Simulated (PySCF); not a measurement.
Gas-phase reaction: SiCl₃F + 3 F ⇌ SiF₄ + 3 Cl

Energies from PySCF (xtb for GFN2), thermal terms from the rigid-rotor harmonic-oscillator model, ideal gas at 1 bar. † marks an energy on the PBE0/def2-TZVP geometry and frequencies; other levels use their own. MP2 and CCSD(T) freeze the core. Open shells (unrestricted): F (multiplicity 2, electronic degeneracy 6), Cl (multiplicity 2, electronic degeneracy 6); the rest are closed-shell singlets. GFN2 has no spin-polarisation term. Spin-orbit splitting is ignored; it lowers the true energy and changes the entropy of F, Cl. B3LYP is the form with VWN-RPA correlation. MP2 isn't extrapolated to the basis-set limit; its ΔH°(298 K) is -574.1 kJ in def2-SVP and -608.7 kJ in def2-TZVPP. CCSD(T) isn't extrapolated to the basis-set limit; its ΔH°(298 K) is -532.0 kJ in def2-SVP and -579.4 kJ in def2-TZVPP. The harmonic model lacks anharmonicity and excited electronic states, which grow with temperature; levels with a mode under 35 cm⁻¹ are left out.

ΔH° and ΔS° at 298 K: B3LYP/def2-TZVP† -591 kJ, -25 J/K; BLYP/def2-TZVP† -617 kJ, -25 J/K; CCSD(T)/def2-TZVPP† -579 kJ, -25 J/K; GFN2-xTB -515 kJ, -23 J/K; MP2/def2-SVP† -574 kJ, -25 J/K.

Q: With the heat capacities included, give log10 K (1 bar) at 500, 1400, 1600, 1800, 2500 K from B3LYP/def2-TZVP†, BLYP/def2-TZVP†, CCSD(T)/def2-TZVPP†, GFN2-xTB, MP2/def2-SVP†.

A: 
```
T (K)  B3LYP/def2-TZVP†  BLYP/def2-TZVP†  CCSD(T)/def2-TZVPP†  GFN2-xTB  MP2/def2-SVP†
-----  ----------------  ---------------  -------------------  --------  -------------
500                60.4             63.1                 59.2      52.5           58.6
1400               20.5             21.4                 20.0      17.7           19.8
1600               17.7             18.5                 17.3      15.3           17.1
1800               15.5             16.3                 15.2      13.4           15.0
2500               10.7             11.2                 10.4       9.1           10.3
```
